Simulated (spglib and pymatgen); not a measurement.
LuCuS$_{2}$ in P2₁2₁2₁

Space group P2₁2₁2₁ (No. 19); a = 3.9320 Å, b = 6.1962 Å, c = 13.1821 Å, α = β = γ = 90.00°

| atom | site | symmetry | x | y | z |
|---|---|---|---|---|---|
| Lu | 4a | 1 | 0.2179 | 0.2462 | 0.1342 |
| Cu | 4a | 1 | 0.2065 | 0.1518 | 0.4436 |
| S | 4a | 1 | 0.2218 | 0.0190 | 0.7927 |
| S | 4a | 1 | 0.7160 | 0.0157 | 0.0400 |

Problem. List all atoms of the conventional cell.

Solution. 16 atoms, in fractional coordinates:

| atom | x | y | z |
|---|---|---|---|
| Lu | 0.2179 | 0.2462 | 0.1342 |
| Lu | 0.2821 | 0.7538 | 0.6342 |
| Lu | 0.7179 | 0.2538 | 0.8658 |
| Lu | 0.7821 | 0.7462 | 0.3658 |
| Cu | 0.2065 | 0.1518 | 0.4436 |
| Cu | 0.2935 | 0.8482 | 0.9436 |
| Cu | 0.7065 | 0.3482 | 0.5564 |
| Cu | 0.7935 | 0.6518 | 0.0564 |
| S | 0.2218 | 0.0190 | 0.7927 |
| S | 0.2782 | 0.9810 | 0.2927 |
| S | 0.7218 | 0.4810 | 0.2073 |
| S | 0.7782 | 0.5190 | 0.7073 |
| S | 0.2160 | 0.4843 | 0.9600 |
| S | 0.2840 | 0.5157 | 0.4600 |
| S | 0.7160 | 0.0157 | 0.0400 |
| S | 0.7840 | 0.9843 | 0.5400 |

Coordinates from mp-1105845 of the Materials Project (computed, not measured). Analysis: spglib and pymatgen, 0.01 Å.
